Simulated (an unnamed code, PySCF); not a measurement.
C2H3AuN, SMILES [N+](C)#[C-]->[Au+], charge +1, multiplicity 1. Atoms are numbered in the order given.

```xyz
7

Au    -0.5608    -0.3997    -0.3449
C      2.7048     1.9438     1.6342
N      1.6727     1.2032     1.0086
C      0.8279     0.5969     0.4967
H      2.4087     3.0020     1.6764
H      3.6282     1.8342     1.0471
H      2.8567     1.5543     2.6512
```
Charge +1, spin multiplicity 1.

Geometry: r2SCAN-D4/def2-SVP. The spin state was assumed, not searched. The isomer is the one that the SMILES or the coordinates give; other isomers of the formula were not compared. The def2 effective core potentials stand for the cores of Au; spin–orbit coupling is left out.

Two levels are set side by side: PBE-D3(BJ)/def2-SVP (unnamed code) and r2SCAN-D4/def2-SVP (unnamed code). Each level has its own optimised geometry; the coordinates shown are those of the second. Frequencies come from the Hessian of PySCF at each geometry. Differences are taken from unrounded values.

| quantity | r2SCAN-D4 |
|---|---|
| mean bond length (Å) | 1.297 |
| bond Au1–C4 (Å) | 1.905 |
| bond C2–N3 (Å) | 1.416 |
| bond N3–C4 (Å) | 1.159 |
| bond C2–H5 (Å) | 1.100 |
| bond C2–H6 (Å) | 1.100 |
| bond C2–H7 (Å) | 1.100 |
| highest harmonic wavenumber (cm⁻¹) | 3179 |
| mean harmonic wavenumber (cm⁻¹) | 1384 |
| zero-point energy (kcal/mol) | 29.67 |

Task: What does PBE-D3(BJ) give, and how far is it from r2SCAN-D4? (An estimate is asked for; the answer gives what the named calculation found.)

Result: 
| quantity | PBE-D3(BJ) | PBE-D3(BJ) minus r2SCAN-D4 |
|---|---|---|
| mean bond length (Å) | 1.303 | 0.007 |
| bond Au1–C4 (Å) | 1.912 | 0.006 |
| bond C2–N3 (Å) | 1.416 | 0.000 |
| bond N3–C4 (Å) | 1.167 | 0.008 |
| bond C2–H5 (Å) | 1.108 | 0.009 |
| bond C2–H6 (Å) | 1.108 | 0.009 |
| bond C2–H7 (Å) | 1.108 | 0.009 |
| highest harmonic wavenumber (cm⁻¹) | 3095 | -84 |
| mean harmonic wavenumber (cm⁻¹) | 1347 | -37 |
| zero-point energy (kcal/mol) | 28.88 | -0.79 |
